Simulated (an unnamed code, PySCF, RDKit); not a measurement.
Isomers of C2H2O2. Isolated molecules, 0 K electronic values unless said otherwise. One relaxed conformer stands for each flexible species; it need not be the lowest. Strings in code marks are SMILES.

Quantity: electronic energy of isomers of C2H2O2 relative to `O=CC=O` (O–C–C–O torsion 180°), in kcal/mol. The restricted reference of `O=CC=O` is unstable towards unrestricted orbitals. Force-field values (RDKit) are differences of steric energies, which aren't made for comparing isomers with other bonds.

Level 1: frozen-core MP2/cc-pVQZ // r2SCAN-D4/def2-TZVP (unnamed code)
Level 2: PBE/6-31G* // r2SCAN-D4/def2-TZVP (PySCF)
Level 3: HF/cc-pVQZ // r2SCAN-D4/def2-TZVP (unnamed code)
Level 4: UFF, relaxed from the DFT geometry (RDKit)

```csv
species,level 1,level 2,level 3,level 4
`O=C=CO`,14.0,17.1,18.0,-0.34
`O=C1CO1`,6.68,2.71,16.1,112.0
```
